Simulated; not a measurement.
Molecule: C2HO2 (charge 0, doublet). It need not be the lowest isomer of its formula. 
Coordinates optimised at B3LYP-D3(BJ)/def2-TZVP:
SMILES: O=[C]C=O
```xyz
5

C      0.4147     0.5016     0.0051
C      0.0786    -0.8456    -0.0088
O      0.6406     1.6312     0.0168
O     -1.1265    -1.1808    -0.0119
H      0.9280    -1.5394    -0.0163
```
Charge 0, spin multiplicity 2.

Basis-set convergence of Hartree-Fock and MP2 correlation energies (hartree) with the program. Valence correlation only, unless marked. Open shells are spin-unrestricted. Spin-orbit coupling is left out. No relativistic terms.

| basis | functions | E(HF) | E(corr, MP2) |
|---|---|---|---|
| aug-cc-pVDZ | 101 | -226.00855 | -0.61154 |
| aug-cc-pVTZ | 207 | ___ | ___ |

**Question.** Some entries are withheld; supply them.

**Answer.** 
- aug-cc-pVTZ, E(HF): -226.06201
- aug-cc-pVTZ, E(corr, MP2): -0.74254
